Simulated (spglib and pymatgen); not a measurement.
LaIn2 structure problem

Space group Imma (No. 74); a = 4.782 Å, b = 7.740 Å, c = 9.224 Å, α = 90.00°, β = 90.00°, γ = 90.00°

| atom | site | symmetry | x | y | z |
|---|---|---|---|---|---|
| La | 4e | mm2 | 0.0000 | 0.2500 | 0.5595 |
| In | 8h | m.. | 0.0000 | 0.0532 | 0.1598 |

### Question
List the strongest reflections for Cu Kα radiation (λ = 1.54184 Å).

### Answer
Simulated powder pattern, Cu Kα, λ = 1.54184 Å (kinematic, ideal powder, no thermal factors, no anomalous dispersion; the 30 strongest lines at most, above 1 %, up to 2θ = 90°):

```
2θ (°)  d (Å)  I/Imax (%)    hkl
------  -----  ----------  -----
29.27   3.051          62  (112)
30.14   2.965          34  (022)
31.27   2.860         100  (121)
31.30   2.858          12  (013)
34.68   2.586          64  (103)
36.15   2.485          32  (031)
37.62   2.391          41  (200)
39.06   2.306         5.4  (004)
42.02   2.150          14  (123)
44.47   2.037         5.8  (132)
45.80   1.981         5.6  (024)
45.91   1.976         7.3  (033)
46.95   1.935         5.7  (040)
48.94   1.861          17  (222)
49.72   1.834         6.6  (213)
50.88   1.795          10  (015)
53.16   1.723          20  (231)
56.91   1.618          29  (134)
60.80   1.523         6.2  (233)
61.66   1.504         4.9  (240)
62.84   1.479         6.8  (312)
63.97   1.455          12  (321)
64.97   1.435         9.6  (215)
65.31   1.429         7.9  (026)
66.02   1.415         9.4  (303)
66.66   1.403          20  (152)
74.72   1.270         6.5  (107)
77.89   1.227         9.5  (226)
81.09   1.186         7.7  (055)
82.52   1.169         9.9  (334)
```

Coordinates from mp-22282 of the Materials Project (computed, not measured). By spglib and pymatgen, symprec 0.01 Å.
